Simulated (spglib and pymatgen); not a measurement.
Space group Pbca (No. 61); a = 5.515 Å, b = 13.753 Å, c = 7.274 Å, α = β = γ = 90.00°

```csv
atom,site,symmetry,x,y,z
Tc,8c,1,0.2991,0.3930,0.0168
O,8c,1,0.0627,0.0867,0.3762
O,4a,-1,0.0000,0.0000,0.0000
O,8c,1,0.1925,0.3810,0.2318
O,8c,1,0.4370,0.2096,0.4527
```

Task: Decompose the zone-centre vibrations into irreducible representations and say which are IR or Raman active.

Result: Point group mmm, 36 atoms in the primitive cell, 108 modes. Γ = 12Ag + 12B1g + 12B2g + 12B3g + 15Au + 15B1u + 15B2u + 15B3u. Acoustic: B1u + B2u + B3u. IR active: 14B1u + 14B2u + 14B3u. Raman active: 12Ag + 12B1g + 12B2g + 12B3g. Silent: 15Au. (Labels as in phonopy's character tables, standard setting.)

Structure: Materials Project mp-27485, relaxed with DFT. (spglib and pymatgen; tolerance 0.01 Å.)
